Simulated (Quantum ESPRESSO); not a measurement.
```yaml
crystal:
  lattice:
    - [5.06745, 0.00000, 0.00000]
    - [0.00000, 5.06745, 0.00000]
    - [0.00000, 0.00000, 5.22101]
  atoms:
    - { symbol: K, position: [0.50000, 0.50000, 0.50000] }
    - { symbol: Na, position: [0.00000, 0.00000, 0.50000] }
    - { symbol: Na, position: [0.50000, 0.00000, 0.00000] }
    - { symbol: Na, position: [0.00000, 0.50000, 0.00000] }
    - { symbol: H, position: [0.00000, 0.00000, 0.00000] }
    - { symbol: H, position: [0.50000, 0.50000, 0.00000] }
    - { symbol: H, position: [0.00000, 0.50000, 0.50000] }
    - { symbol: H, position: [0.50000, 0.00000, 0.50000] }
```
The cell was made here from a computed Materials Project entry: strained by +2 % along the cube axis and by -1 % across it, atoms relaxed (PBE without dispersion, pw.x of a modified build of Quantum ESPRESSO, symmetry kept). The parent is KNa3H4 in Pm-3m; whether this form has been observed was not checked. Stability against distortions was not tested.

A lattice sum over point charges, one formal value an element (K +1, Na +1, H -1), with no Sternheimer factor, costs far less than a self-consistent run. Taken along the main axis of each site's self-consistent tensor, it gives:

```
site              V along that axis, point charges (a.u.)
----------------  ---------------------------------------
K (atom 1)                                          0.003
Na1 (atom 2)                                        0.003
Na2 (atoms 3, 4)                                    0.003
```

Q: How do the values of the PAW reconstruction of the field gradient on a scalar-relativistic PBE ground state (Quantum ESPRESSO, JTH datasets) compare?

A: 
```tsv
site	Vzz, PAW (a.u.)	PAW over point charges
K	0.081	26
Na1	0.023	7.5
Na2	0.023	7.5
```
  Cores are frozen. Against all-electron runs on small test molecules, this scheme's |Vzz| missed by +10 % on K. Na had no test against all-electron runs.
